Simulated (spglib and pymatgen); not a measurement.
Dy3Fe2Si3 structure problem

Space group Cmcm (No. 63); a = 4.0778 Å, b = 10.5485 Å, c = 13.5973 Å, α = 90.00°, β = 90.00°, γ = 90.00°

| atom | site | symmetry | x | y | z |
|---|---|---|---|---|---|
| Dy | 8f | m.. | 0.0000 | 0.4197 | 0.1120 |
| Dy | 4c | m2m | 0.0000 | 0.1354 | 0.2500 |
| Fe | 8f | m.. | 0.0000 | 0.7155 | 0.0804 |
| Si | 8f | m.. | 0.0000 | 0.1262 | 0.0398 |
| Si | 4c | m2m | 0.0000 | 0.1762 | 0.7500 |

**Question.** List the spots of the zero-order Laue zone for the beam along [101].

**Answer.** one of each Friedel pair, out to 0.77 1/Å (kinematic intensities, thin crystal, no double diffraction; above 0.5 % of the strongest):

```tsv
hkl	g (1/Å)	d (Å)	I (%)
020	0.190	5.274	3.8
1 1 -1	0.273	3.663	10
1 -1 -1	0.273	3.663	10
040	0.379	2.637	69
1 3 -1	0.383	2.613	100
1 -3 -1	0.383	2.613	100
1 5 -1	0.539	1.856	0.7
1 -5 -1	0.539	1.856	0.7
060	0.569	1.758	21
2 4 -2	0.637	1.569	3.7
2 -4 -2	0.637	1.569	3.7
1 7 -1	0.711	1.406	8.1
1 -7 -1	0.711	1.406	8.1
2 6 -2	0.765	1.307	6.0
2 -6 -2	0.765	1.307	6.0
```

Structure: Materials Project mp-9442, relaxed with DFT. By spglib and pymatgen, symprec 0.01 Å.
